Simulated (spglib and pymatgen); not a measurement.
## LaHO: one structure

A powder of LaHO is tetragonal.

Simulated powder pattern, Co Kα, λ = 1.79026 Å (kinematic, ideal powder, no thermal factors, no anomalous dispersion; the 18 strongest lines at most, above 1 %, up to 2θ = 90°):

```
2θ (°)  I/Imax (%)
------  ----------
22.17          5.0
31.55          100
36.59           11
36.60           26
47.18          2.1
52.71           28
52.72           16
62.74           11
62.75           29
64.32          2.1
65.88          9.0
77.77          1.6
77.80          5.0
86.35          9.9
86.36          6.4
89.16          3.0
89.18          4.5
89.19          5.2
```

What lattice and cell parameters give these lines?

Centring P, a = 8.064 Å, b = 8.064 Å, c = 5.703 Å, α = 90.00°, β = 90.00°, γ = 90.00°. Lines: 22.17° (101), 31.55° (201), 36.59° (002), 36.60° (220), 47.18° (212), 52.71° (222), 52.72° (400), 62.74° (203), 62.75° (421), 64.32° (213), 65.88° (402), 77.77° (004), 77.80° (440), 86.35° (423), 86.36° (601), 89.16° (224), 89.18° (442), 89.19° (620). The structure behind the pattern has space group P4/nmm, origin choice 1 (No. 129); the lines alone need not fix it.

Structure: Materials Project mp-28255, relaxed with DFT. By spglib and pymatgen, symprec 0.01 Å.
